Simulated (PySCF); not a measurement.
Gas-phase reaction: 2 GeH₃F + 2 F + GeF₂ → 3 GeH₂F₂

Computed with PySCF and rigid-rotor harmonic-oscillator thermochemistry at 1 bar. † marks an energy on the PBE0/def2-TZVP geometry and frequencies; other levels use their own. MP2 freezes the core. Open shells (unrestricted): F (multiplicity 2); the rest are closed-shell singlets. Spin-orbit splitting is ignored; it lowers the true energy and changes the entropy of F. Ge: all electrons, no relativistic terms. GeH₂F₂: computed as isolated molecules; such fragments, hydroxides, amides, oligomers or adducts are transient or little studied in the gas. MP2 isn't extrapolated to the basis-set limit.

PBE/def2-SVP gives ΔH°(298 K) = -872 kJ.

Q: What do PBE0/def2-TZVP, MP2/def2-TZVPP†, PBE/def2-TZVP† give?

A: PBE0/def2-TZVP: -834 kJ; MP2/def2-TZVPP†: -919 kJ; PBE/def2-TZVP†: -859 kJ. For scale, ΔH°(298 K) is -872 kJ at this level, -843 kJ at ωB97M-V/def2-TZVP†, and runs from -1016 to -590 kJ over the 20 levels computed († marks an energy on the PBE0/def2-TZVP geometry).
